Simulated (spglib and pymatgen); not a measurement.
Simulated powder pattern, Cu Kα1, λ = 1.54056 Å (kinematic, ideal powder, no thermal factors, no anomalous dispersion; the 14 strongest lines at most, above 1 %, up to 2θ = 90°):

```
2θ (°)  I/Imax (%)
------  ----------
14.30           69
21.10           54
27.54           23
28.83           20
34.44           24
36.47          100
40.28           20
41.67           23
43.86           14
44.67           38
50.29           15
54.01           20
70.17           14
70.73           14
```

Task: Pick the candidate that matches the pattern.
A) ScRh3C, Pm-3m (No. 221), a = b = c = 4.0747 Å, α = β = γ = 90.00°
B) ScCo3C, Pm-3m (No. 221), a = b = c = 3.7809 Å, α = β = γ = 90.00°
C) Sc3SnC, Pm-3m (No. 221), a = b = c = 4.5303 Å, α = β = γ = 90.00°
D) Sc3OsC4, Immm (No. 71), a = 3.3527 Å, b = 4.4744 Å, c = 12.3755 Å, α = β = γ = 90.00°

Result: D, Sc3OsC4, Immm (No. 71), a = 3.3527 Å, b = 4.4744 Å, c = 12.3755 Å, α = β = γ = 90.00°

Other candidates: ScCo3C, DFT-relaxed, Materials Project mp-10270; ScRh3C, DFT-relaxed, Materials Project mp-10712; Sc3SnC, DFT-relaxed, Materials Project mp-16297.

Coordinates from mp-1095043 of the Materials Project (computed, not measured). Worked out with spglib and pymatgen to 0.01 Å.
